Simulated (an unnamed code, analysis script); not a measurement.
## CrB2: non-collinear orders

Wanted: the lowest arrangement of moments that fits this cell of CrB2.

Method: PBE, PAW set soft_2, in the unnamed code.

In doubt: warnings of the run leave room for a lower electronic state (step 6), so energies may not be the lowest and differences between runs may mislead.

### Step 1. Starting point

It takes space group P6/mmm (No. 191, hexagonal). The conventional cell has a = 2.970 Å, b = 2.970 Å, c = 3.070 Å, α = 90.00°, β = 90.00°, γ = 120.00°. Cr has 12 B at 2.30 Å nearest. Nearest to B lie 3 B at 1.71 Å and 6 Cr at 2.30 Å. Farther neighbours are not listed.

The cell of this run holds 9 atoms, 3 of them with a starting moment; values «a cell» refer to the cell of the run in question.

### Step 2. Two spin channels first

First a free collinear run, to see which state the typed moments lead to.

The input, input.yaml:

```yaml
crystal:
  lattice:
    - [2.97, 0.0, 3.07]
    - [-1.485, 2.5720954492, 3.07]
    - [-1.485, -2.5720954492, 3.07]
  atoms:
    - { symbol: Cr, position: [0.0, 0.0, 0.0], spin: 2.5 }
    - { symbol: Cr, position: [0.3333333333, 0.3333333333, 0.3333333333], spin: 2.5 }
    - { symbol: Cr, position: [0.6666666667, 0.6666666667, 0.6666666667], spin: 2.5 }
    - { symbol: B, position: [0.1666666666, 0.5, 0.8333333333] }
    - { symbol: B, position: [0.5, 0.8333333334, 0.1666666667] }
    - { symbol: B, position: [0.8333333333, 0.1666666667, 0.5] }
    - { symbol: B, position: [0.5, 0.1666666666, 0.8333333333] }
    - { symbol: B, position: [0.8333333334, 0.5, 0.1666666667] }
    - { symbol: B, position: [0.1666666667, 0.8333333333, 0.5] }
magnetization:
  spin_polarized: true
kpoints:
  mp_grid: { grid: [6, 6, 6] }
hamiltonian:
  xc: pbe
scf:
  occupations: { method: fermi_dirac, width: 0.05 }
  max_iter: 120
  convergence: { dr2_threshold: 1.0e-08 }
output:
  write_density: true
  write_potential: true
  elf: true
  volumetric_format: npy
```

Run with:

```bash
dft run input.yaml --threads 2 --pin off --max-ram 8192MiB --backend cpu --events-out ev --progress --plain --runs-dir out
```

Numbers of over 12 decimals in the logs are rounded to 6 here.

Output:

```text
Engine: dft, aarch64-unknown-linux-gnu
Pseudopotentials: kind: paw
Pseudopotential: Cr, paw, valence charge 14, recommended cutoff 420 eV (normal), Cr.paw
Pseudopotential: B, paw, valence charge 3, recommended cutoff 420 eV (normal), B.paw
Functional definition: PBE
  parameter kappa = 0.804
  parameter beta = 0.066725
  exchange = pbe_x(kappa = kappa, mu = beta*pi^2/3)
  correlation = pbe_c(beta = beta)
Crystal: 9 atoms, lattice volume = 70.356 Å³
Basis set: ecut = 420 eV, 1379 PW (Γ)
Bands: 43, of which v1, the nominal top of the filled ones, is band 30 counted from 1 (29 counted from 0)
Symmetry: 36 space group operations
Space group: P6/mmm (ITA 191), of the structure as read, at distance tolerance 4.1e-5 Å
Magnetic group: BNS 191.233 (UNI 1463), of the structure as read, at distance tolerance 4.1e-5 Å
k-points: 32 of 216
Non-local potential: Cr, projectors of the file, l = 0: 3, l = 1: 2, l = 2: 3, l = 3: 1
Non-local potential: B, projectors of the file, l = 0: 2, l = 1: 2, l = 2: 1
PAW form: soft (Blöchl's): semilocal exchange-correlation on the pseudo side does not see the compensation charge
PAW one-centre angular grid: Cr, 590 points (default); XC on 64 Gauss nodes
PAW one-centre angular grid: B, 110 points (default); XC on 64 Gauss nodes
Initial density: superposition of atomic densities (chi_scale 0.1, normalization cell)
Starting moments: Σ|m| = 7.5 μB on 3 of 9 sites
Initial wavefunctions: pseudopotential atomic-orbital guess
Functional: x = pbe(κ = 0.804, μ = 0.219515), c = pbe(β = 0.066725)
SCF iter   1: F=—  HF=-11087.420923 eV  |F-HF|=—  |Δ(HF+E_count)|=         —  Δρ=2.35e-1 (↑2.35e-1 ↓6.75e-2)  dr2=6.95e1  dr2_m=7.01e0  M=1.728 μB ∫|m|=1.884 μB  β_m=0.30  ethr=3.10e-3  ⟨swp⟩=6.3  Hψ=9972  notcnv=0  defer=1
Mixer restart at iter 1: flushing history
preconditioner: auto → Kerker (q_TF=auto, 2.657 Å⁻¹)  [metal: Δε(μ)=0.018 eV  Ē_g=9.523 eV  σ=0.050 eV  W_gap=0.09  n_scr=20 (ndim 8)  ℏωp=26.6 eV  f_vac=0.000  D(μ)=4.79/eV (n_scr^D=50)]
spin=Collinear: Kerker preconditioning applied to the charge; magnetization (m = ρ↑ − ρ↓) channel mixes plain (no charge-response kernel on spin).
SCF iter   2: F=—  HF=-11076.265949 eV  |F-HF|=—  |Δ(HF+E_count)|=    1.12e1  Δρ=1.13e-1 (↑1.13e-1 ↓4.20e-2)  dr2=1.68e1  dr2_m=2.31e0  M=2.227 μB ∫|m|=2.340 μB  β_m=0.42  ethr=3.10e-3  ⟨swp⟩=3.4  Hψ=6726  notcnv=0  defer=171
SCF iter   3: F=—  HF=-11071.086499 eV  |F-HF|=—  |Δ(HF+E_count)|=    5.18e0  Δρ=3.55e-2 (↑3.55e-2 ↓2.08e-2)  dr2=8.03e-1  dr2_m=2.49e-1  M=3.934 μB ∫|m|=4.074 μB  β_m=0.54  ethr=3.10e-3  ⟨swp⟩=3.4  Hψ=5750  notcnv=0  defer=159
SCF iter   4: F=—  HF=-11071.368485 eV  |F-HF|=—  |Δ(HF+E_count)|=   2.82e-1  Δρ=1.46e-2 (↑1.46e-2 ↓8.07e-3)  dr2=1.30e-1  dr2_m=3.30e-2  M=3.944 μB ∫|m|=4.139 μB  β_m=0.67  ethr=1.34e-3  ⟨swp⟩=2.5  Hψ=5619  notcnv=0  defer=173
SCF iter   5: F=—  HF=-11071.726541 eV  |F-HF|=—  |Δ(HF+E_count)|=   3.58e-1  Δρ=8.94e-3 (↑8.94e-3 ↓4.02e-3)  dr2=1.03e-1  dr2_m=5.37e-3  M=4.024 μB ∫|m|=4.298 μB  β_m=0.84  ethr=2.16e-4  ⟨swp⟩=2.2  Hψ=5152  notcnv=0  defer=173
SCF iter   6: F=—  HF=-11071.782257 eV  |F-HF|=—  |Δ(HF+E_count)|=   5.57e-2  Δρ=2.33e-3 (↑2.33e-3 ↓1.62e-3)  dr2=5.95e-4  dr2_m=2.35e-3  M=3.952 μB ∫|m|=4.227 μB  β_m=0.84  ethr=1.72e-4  ⟨swp⟩=2.8  Hψ=4892  notcnv=0  defer=173
SCF iter   7: F=—  HF=-11071.781767 eV  |F-HF|=—  |Δ(HF+E_count)|=   4.90e-4  Δρ=1.34e-3 (↑1.34e-3 ↓8.84e-4)  dr2=1.71e-4  dr2_m=7.62e-4  M=3.953 μB ∫|m|=4.225 μB  β_m=0.92  ethr=9.92e-7  ⟨swp⟩=2.3  Hψ=4685  notcnv=0  defer=168
SCF iter   8: F=—  HF=-11071.781670 eV  |F-HF|=—  |Δ(HF+E_count)|=   9.78e-5  Δρ=6.71e-4 (↑6.71e-4 ↓5.47e-4)  dr2=1.29e-5  dr2_m=2.36e-4  M=3.944 μB ∫|m|=4.211 μB  β_m=0.94  ethr=2.85e-7  ⟨swp⟩=2.4  Hψ=4388  notcnv=0  defer=168
SCF iter   9: F=—  HF=-11071.781656 eV  |F-HF|=—  |Δ(HF+E_count)|=   1.35e-5  Δρ=4.59e-4 (↑4.59e-4 ↓3.68e-4)  dr2=6.25e-6  dr2_m=1.09e-4  M=3.938 μB ∫|m|=4.204 μB  β_m=0.97  ethr=2.16e-8  ⟨swp⟩=2.5  Hψ=3965  notcnv=0  defer=168
SCF iter  10: F=—  HF=-11071.781643 eV  |F-HF|=—  |Δ(HF+E_count)|=   1.32e-5  Δρ=2.87e-5 (↑2.87e-5 ↓2.62e-5)  dr2=1.65e-7  dr2_m=4.34e-7  M=3.928 μB ∫|m|=4.190 μB  β_m=0.99  ethr=1.04e-8  ⟨swp⟩=2.2  Hψ=4357  notcnv=0  defer=169
SCF iter  11: F=—  HF=-11071.781643 eV  |F-HF|=—  |Δ(HF+E_count)|=   1.20e-7  Δρ=3.37e-6 (↑3.37e-6 ↓2.63e-6)  dr2=2.90e-8  dr2_m=5.45e-10  M=3.928 μB ∫|m|=4.189 μB  β_m=0.99  ethr=2.76e-10  ⟨swp⟩=2.4  Hψ=4710  notcnv=0  defer=169
SCF iter  12: F=—  HF=-11071.781643 eV  |F-HF|=—  |Δ(HF+E_count)|=   2.86e-9  Δρ=3.56e-6 (↑3.56e-6 ↓8.45e-7)  dr2=1.18e-8  dr2_m=1.77e-9  M=3.928 μB ∫|m|=4.189 μB  β_m=1.00  ethr=4.84e-11  ⟨swp⟩=2.3  Hψ=3906  notcnv=0  defer=169
SCF iter  13: F=—  HF=-11071.781643 eV  |F-HF|=—  |Δ(HF+E_count)|=   1.88e-9  Δρ=1.34e-6 (↑1.34e-6 ↓3.88e-7)  dr2=9.32e-10  dr2_m=3.75e-10  M=3.928 μB ∫|m|=4.189 μB  β_m=0.96  ethr=1.97e-11  ⟨swp⟩=2.5  Hψ=4427  notcnv=0  defer=169
SCF iter  14: F=-11071.781643 eV  HF=-11071.781643 eV  |F-HF|=4.91e-11  |Δ(HF+E_count)|=  5.64e-11  Δρ=4.00e-7 (↑4.00e-7 ↓2.18e-7)  dr2=5.78e-11  dr2_m=3.95e-11  M=3.928 μB ∫|m|=4.189 μB  ethr=1.55e-12  ⟨swp⟩=7.5  Hψ=10010  notcnv=0
SCF 1 converged in 14 iterations: F = -11071.781643 eV  dr2 = 5.78e-11
  greatest PAW one-centre occupation: 1.000 electrons in one spin orbital (limit 2), on the Cr atom at site 2 (counted from 0), in its partial waves of l = 0
SCF converged after 14 iterations
Magnetization: 3.9278 μB (31.9639 up, 28.0361 down)
Absolute magnetization: 4.1893 μB (∫|ρ↑−ρ↓|, with the PAW one-centre terms)
Spin contamination: 0.0524 ħ² per cell (⟨S²⟩ above its minimum at these occupations)
Per-site moments (μB) at R_I (Å): [(1.234307, 0.949335), (1.234307, 0.949335), (1.234307, 0.949335), (-0.012291, 0.707326), (-0.012291, 0.707326), (-0.012291, 0.707326), (-0.012291, 0.707326), (-0.012291, 0.707326), (-0.012291, 0.707326)]
Free energy (F): -11071.781643 eV
Harris-Foulkes:  -11071.781643 eV  (|F-HF|=4.91e-11)
Internal energy: -11071.727222 eV  (E = F + TS)
E sigma→0 (E₀):  -11071.754432 eV
Entropy (-TS):   -0.054421 eV (-6.047 meV/atom)
Fermi energy:    16.481241 eV
--- Per-component energies (eV) ---
  E_band       = -415.983556
  E_kinetic    = 1336.181184
  E_local      = -4393.198497  (includes V_loc(G=0)·N_el)
  E_nonlocal   = 306.774830
  E_hartree    = 1921.805473
  E_xc         = -617.240934
  E_vxc        = -770.662011  (∫ρ·V_xc dr)
  E_paw        = -4059.989296  (= ΣΔE_a)
  E_vpaw       = -738.691598  (= ΣTr[D̂ρ^β])
  E_aug_tail   = 0.001209  (compensation charges beyond the density's cutoff)
  E_ewald      = -5566.061191
  E_smearing   = -0.054421  (= −TS)
  E_closure    = 0.000000  (closes the sum)
  Σ components = -11071.781643   (vs F -11071.781643, Δ=0.00e0)
--- Band table (eV; the first three rows and the last of 64) ---
  k-point 0 ↑: bands = [... 26 lower, 13.6938, 16.0393, 16.0393, 16.1163, 16.1163, 17.4221, 17.4221, 17.4221, ... 9 higher]
  k-point 1 ↑: bands = [... 26 lower, 13.6761, 15.9181, 16.0365, 16.1531, 16.3981, 16.7290, 17.1926, 17.3894, ... 9 higher]
  k-point 2 ↑: bands = [... 26 lower, 13.8543, 15.3754, 15.4126, 16.1642, 16.5914, 16.7276, 16.7572, 17.2650, ... 9 higher]
  k-point 31 ↓: bands = [... 26 lower, 15.5157, 15.5157, 15.8927, 15.8927, 17.4548, 17.4548, 17.4548, 17.4548, ... 9 higher]
```

Elapsed: 14 s, on 2 threads of Arm Neoverse V1, shared host; peak memory 0.46 GiB; 26 s of CPU time.

Spin moment in the atom's sphere by atom:

```csv
atom,spin moment in the atom's sphere (μB)
Cr1,1.23
Cr2,1.23
Cr3,1.23
B4,-0.01
B5,-0.01
B6,-0.01
B7,-0.01
B8,-0.01
B9,-0.01
```

Tables count atoms from 1; parts of the log count from 0.

The run ends ferromagnetic, with a net moment of 3.93 μB a cell. Only this order was typed.

Spin density in the ac plane at fractional y = 0.167, with atoms of B within 0.2 Å of it.

Ten even steps from '_' (-0.01 e/Å³) to '@' (0.27 e/Å³), each cell a mean:
```
**--..________________::**@@
**--..________________..--**
--::..__________________..::
....________________________
____________________________
______......________________
______::----..______________
____..::++%%++..____________
____..--++%%%%--..__________
____..--**++++--..__________
______::----::::..__________
::..____......________......
++--..______________..::----
**++::______________..--****
```
Columns run along a (4.3 Å), rows up along c (4.3 Å). Atoms in or near the plane, at fractional coordinates: B at (0.83, 0.50), B at (0.50, 0.83).

Valence density in the ac plane at fractional y = 0.167, with atoms of B within 0.2 Å of it. It is the smooth field of the valence electrons, not physical close to the nuclei.

Ten even steps from '0' (0.2 e/Å³) to '9' (2.5 e/Å³), each cell a mean:
```
83101222100048
42001211110014
10001111221000
00000112221100
00000011222210
00000000122211
10001100012112
11025630011112
10026961001122
00013651000111
00001220000000
00000000000001
20000010000023
62000111000148
```
Columns run along a (4.3 Å), rows up along c (4.3 Å). Atoms in or near the plane, at fractional coordinates: B at (0.83, 0.50), B at (0.50, 0.83).

ELF in the ac plane at fractional y = 0.167, with atoms of B within 0.2 Å of it. It is the smooth field of the valence electrons, not physical close to the nuclei.

Ten even steps from '0' (0.03) to '9' (0.84), each cell a mean:
```
42146533663135
32247400265213
11247510277521
21246653699753
43223567999766
75211236896226
75211113673003
75223431365103
65224541256545
53112431136776
32111221124444
11111222222221
21123555531122
32135677742134
```
Columns run along a (4.3 Å), rows up along c (4.3 Å). Atoms in or near the plane, at fractional coordinates: B at (0.83, 0.50), B at (0.50, 0.83).

### Step 3. Mesh refined

Levels at the Fermi energy are partly filled, so moments and energy differences can hang on the k-mesh, and the state is solved again on a denser one.

The input, input.yaml:

```yaml
crystal:
  lattice:
    - [2.97, 0.0, 3.07]
    - [-1.485, 2.5720954492, 3.07]
    - [-1.485, -2.5720954492, 3.07]
  atoms:
    - { symbol: Cr, position: [0.0, 0.0, 0.0], spin: 1.23 }
    - { symbol: Cr, position: [0.3333333333, 0.3333333333, 0.3333333333], spin: 1.23 }
    - { symbol: Cr, position: [0.6666666667, 0.6666666667, 0.6666666667], spin: 1.23 }
    - { symbol: B, position: [0.1666666666, 0.5, 0.8333333333] }
    - { symbol: B, position: [0.5, 0.8333333334, 0.1666666667] }
    - { symbol: B, position: [0.8333333333, 0.1666666667, 0.5] }
    - { symbol: B, position: [0.5, 0.1666666666, 0.8333333333] }
    - { symbol: B, position: [0.8333333334, 0.5, 0.1666666667] }
    - { symbol: B, position: [0.1666666667, 0.8333333333, 0.5] }
magnetization:
  spin_polarized: true
kpoints:
  mp_grid: { grid: [10, 10, 10] }
hamiltonian:
  xc: pbe
scf:
  occupations: { method: fermi_dirac, width: 0.05 }
  max_iter: 120
  convergence: { dr2_threshold: 1.0e-08 }
basis:
  ecutwfc: 420.0
checkpoint:
  read: start
  write: ck
  compress: false
  write_wavefunctions: false
  write_every: 100000
```

Run with:

```bash
dft run input.yaml --threads 4 --pin off --max-ram 16384MiB --backend cpu --events-out ev --progress --plain --runs-dir out
```

Output:

```text
[...]
Per-site moments (μB) at R_I (Å): [(1.148129, 0.949335), (1.148129, 0.949335), (1.148129, 0.949335), (-0.011813, 0.707326), (-0.011813, 0.707326), (-0.011813, 0.707326), (-0.011813, 0.707326), (-0.011813, 0.707326), (-0.011813, 0.707326)]
Free energy (F): -11071.793122 eV
[...]
Internal energy: -11071.740566 eV  (E = F + TS)
E sigma→0 (E₀):  -11071.766844 eV
Entropy (-TS):   -0.052556 eV (-5.840 meV/atom)
Fermi energy:    16.475797 eV
[...]
[key lines of the parts left out:]
SCF converged after 9 iterations
Magnetization: 3.6430 μB (31.8215 up, 28.1785 down)
```

Elapsed: 16 s, on 4 threads; peak memory 0.74 GiB; 54 s of CPU time.

Spin moment in the atom's sphere by atom:

```csv
atom,spin moment in the atom's sphere (μB)
Cr1,1.15
Cr2,1.15
Cr3,1.15
B4,-0.01
B5,-0.01
B6,-0.01
B7,-0.01
B8,-0.01
B9,-0.01
```

The run ends ferromagnetic, with a net moment of 3.64 μB a cell, against 3.93 μB on the first mesh.

Signs and angles in the names of the patterns follow the order of the magnetic atoms in the input, which need not be their order in space.

In the spinor runs that follow the search for lower states is off.

### Step 4. Start: ferro

The parallel pattern comes first.

The input, input.yaml:

```yaml
crystal:
  lattice:
    - [2.97, 0.0, 3.07]
    - [-1.485, 2.5720954492, 3.07]
    - [-1.485, -2.5720954492, 3.07]
  atoms:
    - { symbol: Cr, position: [0.0, 0.0, 0.0], spin: 1.15, spin_axis: [0.0, 0.0, 1.0] }
    - { symbol: Cr, position: [0.3333333333, 0.3333333333, 0.3333333333], spin: 1.15, spin_axis: [0.0, 0.0, 1.0] }
    - { symbol: Cr, position: [0.6666666667, 0.6666666667, 0.6666666667], spin: 1.15, spin_axis: [0.0, 0.0, 1.0] }
    - { symbol: B, position: [0.1666666666, 0.5, 0.8333333333] }
    - { symbol: B, position: [0.5, 0.8333333334, 0.1666666667] }
    - { symbol: B, position: [0.8333333333, 0.1666666667, 0.5] }
    - { symbol: B, position: [0.5, 0.1666666666, 0.8333333333] }
    - { symbol: B, position: [0.8333333334, 0.5, 0.1666666667] }
    - { symbol: B, position: [0.1666666667, 0.8333333333, 0.5] }
kpoints:
  mp_grid: { grid: [10, 10, 10] }
hamiltonian:
  xc: pbe
scf:
  occupations: { method: fermi_dirac, width: 0.05 }
  max_iter: 120
  convergence: { dr2_threshold: 1.0e-08 }
  lower_state_search: "off"
basis:
  ecutwfc: 420.0
magnetization:
  noncollinear: true
```

Run with:

```bash
dft run input.yaml --threads 2 --pin off --max-ram 8192MiB --backend cpu --events-out ev --progress --plain --runs-dir out
```

Output:

```text
[...]
Crystal: 9 atoms, lattice volume = 70.356 Å³
Basis set: ecut = 420 eV, 1379 PW (Γ)
Bands: 78, of which v1, the nominal top of the filled ones, is band 60 counted from 1 (59 counted from 0)
Symmetry: 36 space group operations + 36 with time reversal
Moments: of one size on atoms that these operations exchange, one fixing the others by the rotation that the starting moments gave each, and all in one plane where the starting moments lie in one or along one axis (crystal.symmetry.detect: false holds none)
k-points: 116 of 1000
[...]
Starting moments: Σ|m| = 3.45 μB on 3 of 9 sites
[...]
SCF iter   1: F=—  HF=-11091.000045 eV  |F-HF|=—  |Δ(HF+E_count)|=         —  Δρ=3.44e-1  dr2=1.10e2  dr2_m=1.81e0  ethr=3.10e-3  |M|=1.32e0 ∫|m|=1.45e0 μB  |m|>n=0.0e0 m-floor=0.0e0 τ_xc=0.0e0  β_m=0.30  ⟨swp⟩=6.3  Hψ=33747  notcnv=0  defer=29
[...]
spin=Noncollinear: Kerker preconditioning applied to the charge; magnetization (m_x, m_y, m_z) channels mix plain (no charge-response kernel on spin).
SCF iter   2: F=—  HF=-11073.678400 eV  |F-HF|=—  |Δ(HF+E_count)|=    1.73e1  Δρ=8.83e-2  dr2=9.06e0  dr2_m=9.63e-2  ethr=3.10e-3  |M|=2.40e0 ∫|m|=2.46e0 μB  |m|>n=0.0e0 m-floor=0.0e0 τ_xc=0.0e0  β_m=0.30  ⟨swp⟩=4.1  Hψ=23190  notcnv=0  defer=368
[...]
SCF iter   9: F=—  HF=-11071.775181 eV  |F-HF|=—  |Δ(HF+E_count)|=   7.54e-3  Δρ=2.39e-3  dr2=4.60e-5  dr2_m=9.19e-4  ethr=2.78e-7  |M|=3.11e0 ∫|m|=3.27e0 μB  |m|>n=0.0e0 m-floor=0.0e0 τ_xc=0.0e0  β_m=0.30  ⟨swp⟩=2.0  Hψ=15837  notcnv=0  defer=256
[...]
spin-set hold released at iteration 9 (site moments contracting): the magnetisation degrees of freedom join the quasi-Newton model from the next iteration; the mixer history was flushed
SCF iter  10: F=—  HF=-11071.780891 eV  |F-HF|=—  |Δ(HF+E_count)|=   5.71e-3  Δρ=3.15e-3  dr2=3.72e-5  dr2_m=1.60e-3  ethr=7.67e-8  |M|=3.14e0 ∫|m|=3.30e0 μB  |m|>n=0.0e0 m-floor=0.0e0 τ_xc=0.0e0  β_m=0.47  ⟨swp⟩=2.9  Hψ=16434  notcnv=0  defer=256
[...]
SCF iter  17: F=-11071.793122 eV  HF=-11071.793122 eV  |F-HF|=1.26e-9  |Δ(HF+E_count)|=   4.95e-7  Δρ=4.64e-6  dr2=3.33e-9  dr2_m=3.47e-9  ethr=1.67e-11  |M|=3.64e0 ∫|m|=3.90e0 μB  |m|>n=0.0e0 m-floor=0.0e0 τ_xc=0.0e0  ⟨swp⟩=8.8  Hψ=35285  notcnv=0
SCF 1 converged in 17 iterations: F = -11071.793122 eV  dr2 = 3.33e-9
[...]
SCF converged after 17 iterations
Stability not checked: this state was not tested for a lower state beside it, because this non-collinear magnet's GGA is evaluated by the locally collinear projection, under which the energy is not smooth in the magnetisation (locally_collinear_gga; see scf.lower_state_search)
Magnetization: |M| = 3.6432 μB,  M = (+0.0000, +0.0000, +3.6432) μB
Absolute magnetization: 3.8975 μB (∫|m|, with the PAW one-centre terms)
Moment direction: held on its axis by an average over the rotations of spin about it
  site 0: m = (+0.0000, +0.0000, +1.1482) μB, |m| = 1.1482 μB  (R = 0.95 Å)
  site 1: m = (+0.0000, +0.0000, +1.1482) μB, |m| = 1.1482 μB  (R = 0.95 Å)
  site 2: m = (+0.0000, +0.0000, +1.1482) μB, |m| = 1.1482 μB  (R = 0.95 Å)
  site 3: m = (+0.0000, +0.0000, -0.0118) μB, |m| = 0.0118 μB  (R = 0.71 Å)
  site 4: m = (+0.0000, +0.0000, -0.0118) μB, |m| = 0.0118 μB  (R = 0.71 Å)
  site 5: m = (+0.0000, +0.0000, -0.0118) μB, |m| = 0.0118 μB  (R = 0.71 Å)
  site 6: m = (+0.0000, +0.0000, -0.0118) μB, |m| = 0.0118 μB  (R = 0.71 Å)
  site 7: m = (+0.0000, +0.0000, -0.0118) μB, |m| = 0.0118 μB  (R = 0.71 Å)
  site 8: m = (+0.0000, +0.0000, -0.0118) μB, |m| = 0.0118 μB  (R = 0.71 Å)
Free energy (F): -11071.793122 eV
[...]
Internal energy: -11071.740565 eV  (E = F + TS)
E sigma→0 (E₀):  -11071.766844 eV
Entropy (-TS):   -0.052557 eV (-5.840 meV/atom)
Fermi energy:    16.475790 eV
[...]
```

Elapsed: 2.8 min, on 2 threads; peak memory 1.2 GiB; 5.6 min of CPU time.

It ends ferromagnetic; the largest site carries 1.15 μB.

Spin moment in the atom's sphere by atom:

```csv
atom,x (μB),y (μB),z (μB),size
Cr1,0.00,0.00,1.15,1.15
Cr2,0.00,0.00,1.15,1.15
Cr3,0.00,0.00,1.15,1.15
B4,0.00,0.00,-0.01,0.01
B5,0.00,0.00,-0.01,0.01
B6,0.00,0.00,-0.01,0.01
B7,0.00,0.00,-0.01,0.01
B8,0.00,0.00,-0.01,0.01
B9,0.00,0.00,-0.01,0.01
```

(Part 1 of 2 ends here.)

[Logs and program files are shortened in this print: banners, set-up blocks, solver, clock and traceback lines can be left out without a mark of their own.]

[Logs are printed without paths, hosts, clocks, repeated set-up lines and the standing remarks that a program may print on its own settings, such as how far it seeks lower states.]

[Hosts, paths, dates, database ids (printed as entryN), source tags and the programs' standing remarks are cut or masked in the printed files.]
